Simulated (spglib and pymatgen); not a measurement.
Space group P6₃/mmc (No. 194); a = b = 7.2387 Å, c = 5.5560 Å, α = β = 90.00°, γ = 120.00°

```json
[
 {"atom": "Dy", "site": "2d", "symmetry": "-6m2", "x": "0.6667", "y": "0.3333", "z": "0.2500"},
 {"atom": "Ho", "site": "6h", "symmetry": "mm2", "x": "0.1664", "y": "0.3329", "z": "0.2500"}
]
```

In the conventional cell, repeated periodically, the Dy atom at (0.6667, 0.3333, 0.2500) of the first cell is removed; no atom relaxes.

Q: Give the symmetry of the changed crystal and its independent sites.

A: Hexagonal, point group -6m2 (order 12, from 24), Pearson symbol hP7. (No energy is implied.) Sites in one of the equivalent settings:

Space group P-6m2 (No. 187); a = b = 7.239 Å, c = 5.556 Å, α = β = 90.00°, γ = 120.00°

| atom | site | symmetry | x | y | z |
|---|---|---|---|---|---|
| Dy | 1d | -6m2 | 0.3333 | 0.6667 | 0.5000 |
| Ho | 3j | mm2 | 0.1664 | 0.3329 | 0.0000 |
| Ho | 3k | mm2 | 0.3329 | 0.1664 | 0.5000 |

Structure: Materials Project mp-1183844, relaxed with DFT. By spglib and pymatgen, symprec 0.01 Å.
